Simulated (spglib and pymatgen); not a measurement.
```cif
data_Cu4EuPd
_chemical_formula_sum 'Eu1 Cu4 Pd1'
_space_group_name_H-M_alt 'P-6m2'
_space_group_IT_number 187
_space_group_name_Hall 'P -6 2'
_cell_length_a 5.15506
_cell_length_b 5.15506
_cell_length_c 4.12288
_cell_angle_alpha 90.000
_cell_angle_beta 90.000
_cell_angle_gamma 120.000
loop_
_atom_site_label
_atom_site_type_symbol
_atom_site_symmetry_multiplicity
_atom_site_Wyckoff_symbol
_atom_site_fract_x
_atom_site_fract_y
_atom_site_fract_z
_atom_site_occupancy
Eu1 Eu 1 e 0.66667 0.33333 0.00000 1
Cu1 Cu 1 c 0.33333 0.66667 0.00000 1
Cu2 Cu 3 k 0.17079 0.34158 0.50000 1
Pd1 Pd 1 a 0.00000 0.00000 0.00000 1
```

**Question.** Decompose the zone-centre vibrations into irreducible representations and say which are IR or Raman active.

**Answer.** Point group -6m2, 6 atoms in the primitive cell, 18 modes. Γ = A1' + A2' + 5E' + 4A2'' + E''. Acoustic: E' + A2''. IR active: 4E' + 3A2''. Raman active: A1' + 4E' + E''. Silent: A2'. (Labels as in phonopy's character tables, standard setting.)

Structure: Materials Project mp-1225153, relaxed with DFT. Analysis: spglib and pymatgen, 0.01 Å.
